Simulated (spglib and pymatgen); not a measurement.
Total pair distribution g(r) of the ideal crystal, all pairs weighted alike, broadened by a Gaussian of σ = 0.08 Å:

(r (Å), g(r)): (2.1, 0.00); (2.2, 0.01); (2.3, 0.23); (2.4, 1.68); (2.5, 2.78); (2.6, 1.70); (2.7, 2.76); (2.8, 2.29); (2.9, 0.46); (3.0, 0.02); (3.1, 0.00); (3.2, 0.01); (3.3, 0.09); (3.4, 0.26); (3.5, 0.29); (3.6, 0.48); (3.7, 0.93); (3.8, 1.42); (3.9, 1.29); (4.0, 1.61); (4.1, 2.13); (4.2, 2.77); (4.3, 2.19); (4.4, 1.69); (4.5, 1.28); (4.6, 0.79); (4.7, 0.73); (4.8, 1.04); (4.9, 0.88); (5.0, 0.46); (5.1, 0.59); (5.2, 0.68); (5.3, 0.50); (5.4, 0.39); (5.5, 0.55); (5.6, 0.57); (5.7, 0.91); (5.8, 1.15); (5.9, 1.30); (6.0, 0.94)

Q: Which structure gives this pair distribution?
A. Cd2GeAs4, Pnma (No. 62), a = 7.3748 Å, b = 7.5553 Å, c = 12.9337 Å, α = β = γ = 90.00°
B. Cd3AsCl3, Pnma (No. 62), a = 13.2942 Å, b = 8.1317 Å, c = 7.1188 Å, α = β = γ = 90.00°
C. Rb(GeAs)3, Pnma (No. 62), a = 10.2939 Å, b = 3.8919 Å, c = 19.4428 Å, α = β = γ = 90.00°
D. Rb2Cd5As4, Cmcm (No. 63), a = 12.6636 Å, b = 7.7830 Å, c = 12.7481 Å, α = β = γ = 90.00°

A: A, Cd2GeAs4, Pnma (No. 62), a = 7.3748 Å, b = 7.5553 Å, c = 12.9337 Å, α = β = γ = 90.00°

Other candidates: Rb(GeAs)3, DFT-relaxed, Materials Project mp-1192510; Cd3AsCl3, DFT-relaxed, Materials Project mp-27899; Rb2Cd5As4, DFT-relaxed, Materials Project mp-1191656.

Coordinates from mp-5712 of the Materials Project (computed, not measured). (spglib and pymatgen; tolerance 0.01 Å.)
